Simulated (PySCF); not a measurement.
Gas-phase reaction: GaOH + NH3 ⇌ GaNH2 + O + 2 H

Computed with PySCF (xtb for GFN2) and rigid-rotor harmonic-oscillator thermochemistry at 1 bar. † marks an energy on the PBE0/def2-TZVP geometry and frequencies; other levels use their own. MP2 and CCSD(T) freeze the core. 6-31G* has spherical d functions here. Open shells (unrestricted): O (multiplicity 3, electronic degeneracy 9), H (multiplicity 2); the rest are closed-shell singlets. GFN2 has no spin-polarisation term. Spin-orbit splitting is ignored; it lowers the true energy and changes the entropy of O. Ga: all electrons, no relativistic terms. GaOH, GaNH2: computed as isolated molecules; such fragments, hydroxides, amides, oligomers or adducts are transient or little studied in the gas. MP2 isn't extrapolated to the basis-set limit; its ΔH°(298 K) is 903.6 kJ in def2-SVP and 964.3 kJ in def2-TZVPP. CCSD(T) isn't extrapolated to the basis-set limit; its ΔH°(298 K) is 893.3 kJ in def2-SVP and 947.9 kJ in def2-TZVPP. The harmonic model lacks anharmonicity and excited electronic states, which grow with temperature; levels with a mode under 35 cm⁻¹ are left out. Warning, point group unlike the PBE0 one: GaOH (GFN2-xTB).

```tsv
level	ΔE electronic, kJ	ΔH°(298 K), kJ	ΔS°(298 K), J/K	ΔG°(1800 K), kJ
CCSD(T)/def2-TZVPP†	998	948	203	533
GFN2-xTB	1502	1450	220	1007
HF/6-31G*	667	612	202	196
MP2/def2-SVP†	954	904	203	489
MP2/def2-TZVPP†	1014	964	203	549
PBE/def2-TZVP†	1023	973	203	558
PBE0/def2-QZVP†	1001	951	203	536
r2SCAN/def2-TZVP†	1006	956	203	541
LDA/def2-TZVP†	1154	1104	203	689
ωB97X-V/def2-TZVP†	1008	958	203	543
```
ΔH° is lowest at HF/6-31G* and highest at GFN2-xTB. No reference value is set beside these.
